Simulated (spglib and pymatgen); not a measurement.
# Yb₄Sb₆Rh₇ structure problem

```cif
data_Rh14Sb12Yb8
_chemical_formula_sum 'Yb8 Sb12 Rh14'
_space_group_name_H-M_alt 'Im-3m'
_space_group_IT_number 229
_space_group_name_Hall '-I 4 2 3'
_cell_length_a 8.75816
_cell_length_b 8.75816
_cell_length_c 8.75816
_cell_angle_alpha 90.000
_cell_angle_beta 90.000
_cell_angle_gamma 90.000
loop_
_atom_site_label
_atom_site_type_symbol
_atom_site_symmetry_multiplicity
_atom_site_Wyckoff_symbol
_atom_site_fract_x
_atom_site_fract_y
_atom_site_fract_z
_atom_site_occupancy
Yb1 Yb 8 c 0.25000 0.25000 0.25000 1
Sb1 Sb 12 e 0.00000 0.00000 0.31743 1
Rh1 Rh 12 d 0.00000 0.25000 0.50000 1
Rh2 Rh 2 a 0.00000 0.00000 0.00000 1
```

Q: Compute the powder pattern for neutron radiation (λ = 1.5401 Å).

A: Simulated powder pattern, neutron, λ = 1.5401 Å (kinematic, ideal powder, no thermal factors, coherent scattering alone; the 30 strongest lines at most, above 1 %, up to 2θ = 90°):

```
2θ (°)  I/Imax (%)          hkl
------  ----------  -----------
14.29          1.3        (110)
20.26          6.3        (200)
28.80           35        (220)
32.29          4.5        (310)
35.47          100        (222)
38.41           13        (321)
41.18           70        (400)
43.81           12  (330)+(411)
46.31           16        (420)
48.71           17        (332)
51.03           12        (422)
53.27          1.2  (510)+(431)
59.65           59        (440)
61.68          2.7  (433)+(530)
63.68           19  (442)+(600)
65.64          6.0  (611)+(532)
67.57           32        (620)
69.47          8.8        (541)
71.35           67        (622)
73.21           20        (631)
75.06           22        (444)
76.88          1.5  (550)+(543)
78.70          1.4        (640)
80.50           20  (633)+(721)
82.29           31        (642)
84.07          2.5        (730)
87.63           10  (732)+(651)
89.40           19        (800)
```

Structure: Materials Project mp-569590, relaxed with DFT. (spglib and pymatgen; tolerance 0.01 Å.)
